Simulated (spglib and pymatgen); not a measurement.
Data:

```xyz
22
Lattice="1.7210 -7.8760 0.0000 1.7210 7.8760 0.0000 0.0000 0.0000 9.3254" Properties=species:S:1:pos:R:3 pbc="T T T"
Y      1.7210    -6.2364     4.1058
Y      1.7210     6.2364     5.2196
Y      1.7210     6.2364     8.7685
Y      1.7210    -6.2364     0.5569
Y      1.7210     4.0842     2.3314
Y      1.7210    -4.0842     6.9941
Mn     1.7210     7.0336     2.3314
Mn     1.7210    -7.0336     6.9941
B      1.7210    -3.5798     4.3581
B      1.7210     3.5798     4.9674
B      1.7210     3.5798     9.0208
B      1.7210    -3.5798     0.3047
B      1.7210    -2.0454     1.4277
B      1.7210     2.0454     7.8977
B      1.7210     2.0454     6.0904
B      1.7210    -2.0454     3.2350
B      1.7210    -0.3399     0.9186
B      1.7210     0.3399     8.4069
B      1.7210     0.3399     5.5813
B      1.7210    -0.3399     3.7442
B      1.7210     0.6334     2.3314
B      1.7210    -0.6334     6.9941
```

Q: What is the symmetry of this crystal? Give space group, standard cell and sites.

A: Orthorhombic, point group mmm, Pearson symbol oS44; the primitive cell holds 22 atoms. Sites, in one of the equivalent choices of origin:

Space group Cmcm (No. 63); a = 3.442 Å, b = 15.752 Å, c = 9.325 Å, α = β = γ = 90.00°

| atom | site | symmetry | x | y | z |
|---|---|---|---|---|---|
| Y | 8f | m.. | 0.0000 | 0.1041 | 0.5597 |
| Y | 4c | m2m | 0.0000 | 0.2407 | 0.2500 |
| Mn | 4c | m2m | 0.0000 | 0.0535 | 0.2500 |
| B | 8f | m.. | 0.0000 | 0.7273 | 0.0327 |
| B | 8f | m.. | 0.0000 | 0.6299 | 0.1531 |
| B | 8f | m.. | 0.0000 | 0.5216 | 0.0985 |
| B | 4c | m2m | 0.0000 | 0.4598 | 0.2500 |

The structure is the DFT-relaxed one (GGA, GGA+U or r2SCAN) of Materials Project entry mp-1192224. Analysis: spglib and pymatgen, 0.01 Å.
